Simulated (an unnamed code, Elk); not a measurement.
# Optical response of TePt2Se (model structure), part 2 of 3

Aim: the dielectric function of TePt2Se (model structure), and the optical constants that follow from it. The cell was made here by substitution or stacking, whether or not such a phase is known. It was built so: 1 of the 2 Te atoms of the cell replaced by Se in the R-3m structure of TePt. The cell is first relaxed with the unnamed code.

Elk 11.2.3 (patched build); DFT, LDA, all-electron APW+lo, Dirac cores, scalar-relativistic bands, independent-particle optical response without local fields.

So far: The starting structure; Relaxation.

**3. Ground state**

The self-consistent density comes first; it also tells whether there is a gap, which decides the occupations and the need for a Drude term.

This step: DFT, LDA, all-electron APW+lo, Dirac cores, scalar-relativistic bands, ground state (Elk 11.2.3 (patched build)).

The input, elk.in:

```
tasks
  0
  120

xctype
  3

nempty
  8

lorbcnd
  .true.

rgkmax
  7.0

swidth
  0.0018375

maxscl
  100

epsengy
  1e-05

sppath
  './'

avec
  3.6021652498 2.0797110766 12.1755258132
  -3.6021652498 2.0797110766 12.1755258132
  0.0000000000 -4.1594221534 12.1755258132

atoms
  3
  'Pt.in'
  2
  0.1242558190 0.1242558190 0.1242558190   0.000 0.000 0.000
  0.8692326176 0.8692326176 0.8692326176   0.000 0.000 0.000
  'Te.in'
  1
  0.6040699045 0.6040699045 0.6040699045   0.000 0.000 0.000
  'Se.in'
  1
  0.4024416589 0.4024416589 0.4024416589   0.000 0.000 0.000

ngridk
  6 6 6
```

Run with:

```console
OMP_NUM_THREADS=2 elk
```

Numbers of over 12 decimals in the logs are rounded to 6 here.

What it wrote:

```text
┌─────────────────────────┐
│ Elk code version 11.2.3 │
└─────────────────────────┘

All units are atomic (Hartree, Bohr, etc.)

┌─────────────────────────────────────────────────┐
│ Ground-state run starting from atomic densities │
└─────────────────────────────────────────────────┘

Lattice vectors :
   3.602165250       2.079711077       12.17552581
  -3.602165250       2.079711077       12.17552581
   0.000000000      -4.159422153       12.17552581

Reciprocal lattice vectors :
  0.8721400701      0.5035303043      0.1720168093
 -0.8721400701      0.5035303043      0.1720168093
 -0.1042466307E-17  -1.007060609      0.1720168093

Unit cell volume      :    547.2750046
Brillouin zone volume :   0.4532460122

Muffin-tin inner radius fraction :   0.1000000000E-01

Nuclei treated as point charges

Species : 1 (Pt)
 parameters loaded from : Pt.in
 name : platinum
 nuclear charge    :   -78.00000000
 electronic charge :    78.00000000
 atomic mass :    355605.4401
 muffin-tin radius :    2.268520361
 number of radial points in muffin-tin :    697
 inner part over the whole radius :   0.9961980794E-02
 number on inner part of muffin-tin    :    498
 approximate nuclear radius :   0.1029052813E-03
 number of mesh points to nuclear radius :    265
 atomic positions (lattice), magnetic fields (Cartesian) :
  1 :   0.52018591  0.52018591  0.52018591    0.00000000  0.00000000  0.00000000
  2 :   0.26516271  0.26516271  0.26516271    0.00000000  0.00000000  0.00000000

Species : 2 (Te)
 parameters loaded from : Te.in
 name : tellurium
 nuclear charge    :   -52.00000000
 electronic charge :    52.00000000
 atomic mass :    232600.5708
 muffin-tin radius :    2.529271823
 number of radial points in muffin-tin :    597
 inner part over the whole radius :   0.9804350363E-02
 number on inner part of muffin-tin    :    425
 approximate nuclear radius :   0.8944870508E-04
 number of mesh points to nuclear radius :    216
 atomic positions (lattice), magnetic fields (Cartesian) :
  1 :   0.00000000  0.00000000  0.00000000    0.00000000  0.00000000  0.00000000

Species : 3 (Se)
 parameters loaded from : Se.in
 name : selenium
 nuclear charge    :   -34.00000000
 electronic charge :    34.00000000
 atomic mass :    143935.2749
 muffin-tin radius :    2.239557473
 number of radial points in muffin-tin :    497
 inner part over the whole radius :   0.9863010236E-02
 number on inner part of muffin-tin    :    351
 approximate nuclear radius :   0.7785908700E-04
 number of mesh points to nuclear radius :    172
 atomic positions (lattice), magnetic fields (Cartesian) :
  1 :   0.79837175  0.79837175  0.79837175    0.00000000  0.00000000  0.00000000

Total number of atoms per unit cell :    4
Total muffin-tin volume :    212.6293214
 ratio of muffin-tin to unit cell volume :   0.3885237213

Spin treatment :
 spin-unpolarised

Number of Bravais lattice symmetries :   12
Number of crystal symmetries         :    6
Crystal has no inversion symmetry
Complex Hermitian eigensolver will be used

k-point grid :      6     6     6
k-point offset :    0.000000000       0.000000000       0.000000000
k-point set is reduced with full crystal symmetry group
Total number of k-points :       56

Muffin-tin radius times maximum |G+k| :    7.000000000
 using average radius
Maximum |G+k| for APW functions       :    3.008853546
Maximum (1/2)|G+k|²                   :    4.526599831
Maximum |G| for potential and density :    12.00000000
Constant for pseudocharge density :    8
 order of it for each species :   15  15  15
 order of it for pair densities of each species (exact exchange by exxq0 0: 15) :    9  12   9
Radial integration step length :    1

G-vector grid sizes :     50    50    50
Number of G-vectors :    15959

Maximum angular momentum used for
 APW functions            :    8
 outer part of muffin-tin :    6
 inner part of muffin-tin :    2

Total nuclear charge    :   -242.0000000
Total core charge       :    150.0000000
Total valence charge    :    92.00000000
Total excess charge     :    0.000000000
Total electronic charge :    242.0000000

Effective Wigner radius, rₛ :   0.8142677093

Number of empty states         :     32
Total number of valence states :     79
Total number of core states    :    150

Conduction state local-orbitals added automatically
Third-order local-orbitals added for an l without core states : F
Total number of local-orbitals :    288

Exchange-correlation functional :      3     0     0
 Perdew-Wang/Ceperley-Alder, Phys. Rev. B 45, 13244 (1992)
 gradient requirement :    0
 local density approximation (LDA)

Smearing type :    3
 Fermi-Dirac
Smearing width :   0.1837500000E-02
Effective electronic temperature (K) :    580.2366081

Mixing type :    3
 Broyden mixing, J. Phys. A: Math. Gen. 17, L317 (1984)

Kohn-Sham potential initialised from atomic data

┌──────────────────────────────┐
│ Self-consistent loop started │
└──────────────────────────────┘

┌─────────────────┐
│ Loop number : 1 │
└─────────────────┘

Energies :
 Fermi                       :     0.186710
 sum of occupied eigenvalues :     -28200.474587893
 electron kinetic            :      51831.608167010
 core electron kinetic       :      49816.950189978
 Coulomb                     :     -96975.502608545
 Coulomb potential           :     -78784.802943427
 nuclear-nuclear             :     -3878.0932865455
 electron-nuclear            :     -107491.51100579
 Hartree                     :      14394.101683791
 Madelung                    :     -57583.101136831
 xc potential                :     -1247.2798114760
 exchange                    :     -924.14824099959
 correlation                 :     -24.379995517391
 electron entropic           :    -0.73746444011262E-03
 total energy                :     -46092.423415516

Density of states at Fermi energy :    69.49764082
 (states/Hartree/unit cell)

Estimated indirect band gap :   0.1392538865E-02
 from k-point 23 to k-point 11
Estimated direct band gap   :   0.6188409900E-02
 at k-point 23

Charges :
 core                        :    150.0000000
 valence                     :    92.00000000
 interstitial                :    9.219814206
 muffin-tins (core leakage)
  species : 1 (Pt)
   atom 1                    :    75.36126425     (  0.2673021936E-02)
   atom 2                    :    75.45947098     (  0.2679316898E-02)
  species : 2 (Te)
   atom 1                    :    49.83775974     (  0.6271831342E-03)
  species : 3 (Se)
   atom 1                    :    32.12169082     (  0.1687247874E-03)
 total in muffin-tins        :    232.7801858
 total calculated charge     :    241.9919368
 total charge                :    242.0000000
 error                       :   0.8063174009E-02

┌─────────────────┐
│ Loop number : 2 │
└─────────────────┘

Energies :
 Fermi                       :     0.187656
 sum of occupied eigenvalues :     -28200.564712670
 electron kinetic            :      51831.397473507
 core electron kinetic       :      49816.721162497
 Coulomb                     :     -96975.987496341
 Coulomb potential           :     -78784.110686442
 nuclear-nuclear             :     -3878.0932865455
 electron-nuclear            :     -107493.19205024
 Hartree                     :      14395.297840446
 Madelung                    :     -57583.932153120
 xc potential                :     -1247.8514997348
 exchange                    :     -924.17252068451
 correlation                 :     -24.380619246876
 electron entropic           :    -0.73576705734307E-03
 total energy                :     -46093.143898533

Density of states at Fermi energy :    69.27918797
 (states/Hartree/unit cell)

Estimated indirect band gap :   0.1498726424E-02
 from k-point 23 to k-point 11
Estimated direct band gap   :   0.6359679415E-02
 at k-point 23

Charges :
 core                        :    150.0000000
 valence                     :    92.00000000
 interstitial                :    9.207314940
 muffin-tins (core leakage)
  species : 1 (Pt)
   atom 1                    :    75.37395245     (  0.2667828912E-02)
   atom 2                    :    75.46923002     (  0.2674524060E-02)
  species : 2 (Te)
   atom 1                    :    49.83379709     (  0.6268883872E-03)
  species : 3 (Se)
   atom 1                    :    32.11570550     (  0.1687001517E-03)
 total in muffin-tins        :    232.7926851
 total calculated charge     :    241.9919420
 total charge                :    242.0000000
 error                       :   0.8058006949E-02

RMS change in Kohn-Sham potential (target) :   0.1494432548     (  0.1000000000E-05)
Absolute change in total energy (target)   :   0.7204830167     (  0.1000000000E-04)

[... 13 loops left out ...]

┌──────────────────┐
│ Loop number : 16 │
└──────────────────┘

Energies :
 Fermi                       :     0.321220
 sum of occupied eigenvalues :     -28178.567199265
 electron kinetic            :      51848.612634074
 core electron kinetic       :      49819.968496639
 Coulomb                     :     -96990.536097123
 Coulomb potential           :     -78767.367044542
 nuclear-nuclear             :     -3878.0932865455
 electron-nuclear            :     -107539.63869649
 Hartree                     :      14427.195885911
 Madelung                    :     -57606.852574853
 xc potential                :     -1259.8127887971
 exchange                    :     -924.91805740460
 correlation                 :     -24.400010785159
 electron entropic           :    -0.81666902600265E-03
 total energy                :     -46091.242347908

Density of states at Fermi energy :    77.52546335
 (states/Hartree/unit cell)

Estimated indirect band gap :   0.1344481987E-02
 from k-point 11 to k-point 51
Estimated direct band gap   :   0.8535709019E-02
 at k-point 23

Charges :
 core                        :    150.0000000
 valence                     :    92.00000000
 interstitial                :    8.782834596
 muffin-tins (core leakage)
  species : 1 (Pt)
   atom 1                    :    75.67755949     (  0.2457016234E-02)
   atom 2                    :    75.71442013     (  0.2466590995E-02)
  species : 2 (Te)
   atom 1                    :    49.82225268     (  0.6031939207E-03)
  species : 3 (Se)
   atom 1                    :    32.00293310     (  0.1639594975E-03)
 total in muffin-tins        :    233.2171654
 total calculated charge     :    241.9923046
 total charge                :    242.0000000
 error                       :   0.7695413258E-02

RMS change in Kohn-Sham potential (target) :   0.6822906272E-06 (  0.1000000000E-05)
Absolute change in total energy (target)   :   0.4672270734E-05 (  0.1000000000E-04)

Convergence targets achieved

┌──────────────────┐
│ Loop number : 17 │
└──────────────────┘

Energies :
 Fermi                       :     0.321220
 sum of occupied eigenvalues :     -28178.567255768
 electron kinetic            :      51848.612579325
 core electron kinetic       :      49819.968453846
 Coulomb                     :     -96990.536101024
 Coulomb potential           :     -78767.366992190
 nuclear-nuclear             :     -3878.0932865455
 electron-nuclear            :     -107539.63875800
 Hartree                     :      14427.195943521
 Madelung                    :     -57606.852604929
 xc potential                :     -1259.8128429035
 exchange                    :     -924.91805814453
 correlation                 :     -24.400010816344
 electron entropic           :    -0.81666894883490E-03
 total energy                :     -46091.242407329

Density of states at Fermi energy :    77.52546175
 (states/Hartree/unit cell)

Estimated indirect band gap :   0.1344466034E-02
 from k-point 11 to k-point 51
Estimated direct band gap   :   0.8535735246E-02
 at k-point 23

Charges :
 core                        :    150.0000000
 valence                     :    92.00000000
 interstitial                :    8.782833745
 muffin-tins (core leakage)
  species : 1 (Pt)
   atom 1                    :    75.67756034     (  0.2457016136E-02)
   atom 2                    :    75.71442071     (  0.2466590853E-02)
  species : 2 (Te)
   atom 1                    :    49.82225198     (  0.6031940053E-03)
  species : 3 (Se)
   atom 1                    :    32.00293323     (  0.1639595095E-03)
 total in muffin-tins        :    233.2171663
 total calculated charge     :    241.9923046
 total charge                :    242.0000000
 error                       :   0.7695414161E-02

┌──────────────────────────────┐
│ Self-consistent loop stopped │
└──────────────────────────────┘

Warning : core states of species 1 leak from the muffin-tin :   0.2466590853E-02

Warning : core states of species 2 leak from the muffin-tin :   0.6031940053E-03

Warning : core states of species 3 leak from the muffin-tin :   0.1639595095E-03

Wrote STATE.OUT
```

Numbers from this step:

- total energy: -46091 Ha
- Fermi energy: 8.741 eV
- DOS at the Fermi level: 2.849 states/eV/cell

There are states at the Fermi level within the smearing, so the occupations stay smeared and the carriers get a Drude term.

(Continued in part 3 of 3.)

[Machine, clock and banner lines and Python warnings are left out of the logs.]

[Logs are printed without paths, hosts, clocks, repeated set-up lines and the standing remarks that a program may print on its own settings, such as how far it seeks lower states.]

[Hosts, paths, dates, database ids (printed as entryN), source tags and the programs' standing remarks are cut or masked in the printed files.]
